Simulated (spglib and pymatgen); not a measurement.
Space group Fd-3m, origin choice 1 (No. 227); a = 11.5299 Å, b = 11.5299 Å, c = 11.5299 Å, α = 90.00°, β = 90.00°, γ = 90.00°

```csv
atom,site,symmetry,x,y,z
Mn,16d,.-3m,0.6250,0.6250,0.6250
Zn,8a,-43m,0.0000,0.0000,0.0000
Te,32e,.3m,0.3823,0.3823,0.3823
```

Task: Do the factor-group analysis of the Γ-point phonons.

Result: Point group m-3m, 14 atoms in the primitive cell, 42 modes. Γ = A1g + Eg + T1g + 3T2g + 2A2u + 2Eu + 5T1u + 2T2u. Acoustic: T1u. IR active: 4T1u. Raman active: A1g + Eg + 3T2g. Silent: T1g + 2A2u + 2Eu + 2T2u. (Labels as in phonopy's character tables, standard setting.)

Task: State what symmetry allows for the dielectric, piezoelectric and elastic tensors.

Result: 
| Item | Value |
|---|---|
| Point group | m-3m |
| Centre of inversion | yes |
| Chiral (Sohncke) group | no |
| Spontaneous polarisation | forbidden |
| Dielectric tensor | 1 independent; non-zero ε11, ε22, ε33 |
| Piezoelectric tensor | all zero |
| Elastic tensor | 3 independent; non-zero C11, C12, C13, C22, C23, C33, C44, C55, C66 |

(Cartesian frame: a along x, b in the xy plane; Voigt indices.)

Structure: Materials Project mp-1104014, relaxed with DFT. By spglib and pymatgen, symprec 0.01 Å.
